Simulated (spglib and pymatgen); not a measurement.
Space group P6₃/mmc (No. 194); a = 7.627 Å, b = 7.627 Å, c = 6.475 Å, α = 90.00°, β = 90.00°, γ = 120.00°

```json
[
 {"atom": "Cs", "site": "2d", "symmetry": "-6m2", "x": "0.6667", "y": "0.3333", "z": "0.2500"},
 {"atom": "V", "site": "2a", "symmetry": "-3m.", "x": "0.0000", "y": "0.0000", "z": "0.0000"},
 {"atom": "Br", "site": "6h", "symmetry": "mm2", "x": "0.1591", "y": "0.3182", "z": "0.2500"}
]
```

Question: Decompose the zone-centre vibrations into irreducible representations and say which are IR or Raman active.

Answer: Point group 6/mmm, 10 atoms in the primitive cell, 30 modes. Γ = A1g + A2g + 2B1g + E1g + 3E2g + 3A2u + B1u + 2B2u + 4E1u + 2E2u. Acoustic: A2u + E1u. IR active: 2A2u + 3E1u. Raman active: A1g + E1g + 3E2g. Silent: A2g + 2B1g + B1u + 2B2u + 2E2u. (Labels as in phonopy's character tables, standard setting.)

Question: Can this crystal be polar, piezoelectric or chiral, and how many independent tensor components has it?

Answer: 
| Property | Result |
|---|---|
| Point group | 6/mmm |
| Centre of inversion | yes |
| Chiral (Sohncke) group | no |
| Spontaneous polarisation | forbidden |
| Dielectric tensor | 2 independent; non-zero ε11, ε22, ε33 |
| Piezoelectric tensor | all zero |
| Elastic tensor | 5 independent; non-zero C11, C12, C13, C22, C23, C33, C44, C55, C66 |

(Cartesian frame: a along x, b in the xy plane; Voigt indices.)

The structure is the DFT-relaxed one (GGA, GGA+U or r2SCAN) of Materials Project entry mp-23038. Analysis: spglib and pymatgen, 0.01 Å.
